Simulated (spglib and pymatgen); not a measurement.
**Ca(CuP)₂ in I4/mmm**

Space group I4/mmm (No. 139); a = b = 4.0065 Å, c = 9.6730 Å, α = β = γ = 90.00°

```tsv
atom	site	symmetry	x	y	z
Ca	2a	4/mmm	0.0000	0.0000	0.0000
Cu	4d	-4m2	0.0000	0.5000	0.2500
P	4e	4mm	0.0000	0.0000	0.3812
```

Problem. Expand the sites to the full conventional cell.

Solution. 10 atoms, in fractional coordinates:

```json
[
 {"atom": "Ca", "x": "0.0000", "y": "0.0000", "z": "0.0000"},
 {"atom": "Ca", "x": "0.5000", "y": "0.5000", "z": "0.5000"},
 {"atom": "Cu", "x": "0.0000", "y": "0.5000", "z": "0.2500"},
 {"atom": "Cu", "x": "0.0000", "y": "0.5000", "z": "0.7500"},
 {"atom": "Cu", "x": "0.5000", "y": "0.0000", "z": "0.2500"},
 {"atom": "Cu", "x": "0.5000", "y": "0.0000", "z": "0.7500"},
 {"atom": "P", "x": "0.0000", "y": "0.0000", "z": "0.3812"},
 {"atom": "P", "x": "0.0000", "y": "0.0000", "z": "0.6188"},
 {"atom": "P", "x": "0.5000", "y": "0.5000", "z": "0.1188"},
 {"atom": "P", "x": "0.5000", "y": "0.5000", "z": "0.8812"}
]
```

Structure: Materials Project mp-7422, relaxed with DFT. (spglib and pymatgen; tolerance 0.01 Å.)
